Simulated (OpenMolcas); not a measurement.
# Spin-orbit levels of [VCl2]+

[VCl2]+, a model complex in vacuum: linear, V–Cl 2.15 Å; shape imposed, not necessarily the one it adopts.

```xyz
3

V      0.0000     0.0000     0.0000
Cl     0.0000     0.0000     2.1540
Cl     0.0000     0.0000    -2.1540
```

Levels from state-averaged CASSCF(2,5) on the 3d orbitals, ANO-RCC-VTZP on V and ANO-RCC-VDZP on Cl, scalar-relativistic DKH2, RICD integrals (OpenMolcas), with spin-orbit coupling by RASSI and atomic mean-field integrals over 45 states.

```json
[
 {"E (cm⁻¹)": "0.0", "states": "1", "spin-free parts": "multiplicity 3 100 %"},
 {"E (cm⁻¹)": "21.0", "states": "2", "spin-free parts": "multiplicity 3 100 %"},
 {"E (cm⁻¹)": "304", "states": "2", "spin-free parts": "multiplicity 3 100 %"},
 {"E (cm⁻¹)": "621", "states": "2", "spin-free parts": "multiplicity 3 100 %"},
 {"E (cm⁻¹)": "937", "states": "2", "spin-free parts": "multiplicity 3 100 %"},
 {"E (cm⁻¹)": "3990", "states": "2", "spin-free parts": "multiplicity 3 100 %"},
 {"E (cm⁻¹)": "4000", "states": "1", "spin-free parts": "multiplicity 3 100 %"},
 {"E (cm⁻¹)": "4020", "states": "1", "spin-free parts": "multiplicity 3 100 %"},
 {"E (cm⁻¹)": "4080", "states": "2", "spin-free parts": "multiplicity 3 100 %"},
 {"E (cm⁻¹)": "4410", "states": "2", "spin-free parts": "multiplicity 3 100 %"}
]
```

Ligand-to-metal charge-transfer configurations lie outside the minimal active space. Bond lengths were set by rule and not optimised; energies are vertical at this geometry. CASSCF on this space leaves out dynamic correlation.
